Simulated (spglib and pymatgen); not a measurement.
```cif
data_S12Sr8Zn4
_chemical_formula_sum 'Sr8 Zn4 S12'
_space_group_name_H-M_alt 'Pnma'
_space_group_IT_number 62
_space_group_name_Hall '-P 2ac 2n'
_cell_length_a 8.53238
_cell_length_b 4.09637
_cell_length_c 16.52203
_cell_angle_alpha 90.000
_cell_angle_beta 90.000
_cell_angle_gamma 90.000
loop_
_atom_site_label
_atom_site_type_symbol
_atom_site_symmetry_multiplicity
_atom_site_Wyckoff_symbol
_atom_site_fract_x
_atom_site_fract_y
_atom_site_fract_z
_atom_site_occupancy
Sr1 Sr 4 c 0.24076 0.75000 0.45814 1
Sr2 Sr 4 c 0.41978 0.25000 0.21512 1
Zn1 Zn 4 c 0.12696 0.75000 0.13337 1
S1 S 4 c 0.18118 0.75000 0.27357 1
S2 S 4 c 0.49122 0.25000 0.40124 1
S3 S 4 c 0.12607 0.25000 0.57185 1
```

Task: List the strongest reflections for neutron radiation (λ = 1.5401 Å).

Result: Simulated powder pattern, neutron, λ = 1.5401 Å (kinematic, ideal powder, no thermal factors, coherent scattering alone; the 30 strongest lines at most, above 1 %, up to 2θ = 90°):

```
2θ (°)  d (Å)  I/Imax (%)          hkl
------  -----  ----------  -----------
23.44   3.791          37        (202)
23.91   3.718          30        (104)
27.10   3.287          79        (013)
28.94   3.081          53        (105)
30.21   2.955          73        (210)
30.70   2.909          80        (211)
32.14   2.782          72        (212)
32.49   2.753          70        (114)
33.28   2.689          56        (302)
34.18   2.621          30        (106)
36.45   2.462          71        (115)
38.89   2.313          63        (311)
39.57   2.275          43        (107)
40.93   2.203          55        (215)
44.17   2.048         100        (020)
45.56   1.989          39        (117)
45.81   1.978          32        (306)
51.22   1.781          40        (316)
53.67   1.706          36        (125)
54.73   1.675          31        (019)
55.94   1.642          36        (415)
56.41   1.629          45        (322)
58.82   1.568          39        (511)
60.78   1.522          42        (127)
62.88   1.476          38        (417)
65.53   1.423          36        (326)
72.32   1.305          50        (613)
72.53   1.302          30  (229)+(426)
76.20   1.248          36     (2 1 12)
84.97   1.140          33     (5 1 10)
```

The structure is the DFT-relaxed one (GGA, GGA+U or r2SCAN) of Materials Project entry mp-1190981. By spglib and pymatgen, symprec 0.01 Å.
